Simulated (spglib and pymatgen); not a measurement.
```cif
data_PtSSe
_chemical_formula_sum 'Pt1 Se1 S1'
_space_group_name_H-M_alt 'P3m1'
_space_group_IT_number 156
_space_group_name_Hall 'P 3 -2"'
_cell_length_a 3.68248
_cell_length_b 3.68248
_cell_length_c 5.42638
_cell_angle_alpha 90.000
_cell_angle_beta 90.000
_cell_angle_gamma 120.000
loop_
_atom_site_label
_atom_site_type_symbol
_atom_site_symmetry_multiplicity
_atom_site_Wyckoff_symbol
_atom_site_fract_x
_atom_site_fract_y
_atom_site_fract_z
_atom_site_occupancy
Pt1 Pt 1 b 0.33333 0.66667 0.00807 1
Se1 Se 1 a 0.00000 0.00000 0.76167 1
S1 S 1 c 0.66667 0.33333 0.23026 1
```

Question: Describe the stacking of atomic layers parallel to (001) and the surface mesh of an ideal cut.

Answer: Surface mesh 3.682 Å × 3.682 Å, angle 120.0°, area 11.74 Å². The stacking repeats (up to a lateral shift) every 5.426 Å. Layers (atoms within 0.1 Å grouped), per mesh:

| layer | height (Å) | atoms | gap to next (Å) |
|---|---|---|---|
| 1 | 0.00 | Se | 1.34 |
| 2 | 1.34 | Pt | 1.21 |
| 3 | 2.54 | S | 2.88 |

Structure: Materials Project mp-1219720, relaxed with DFT. By spglib and pymatgen, symprec 0.01 Å.
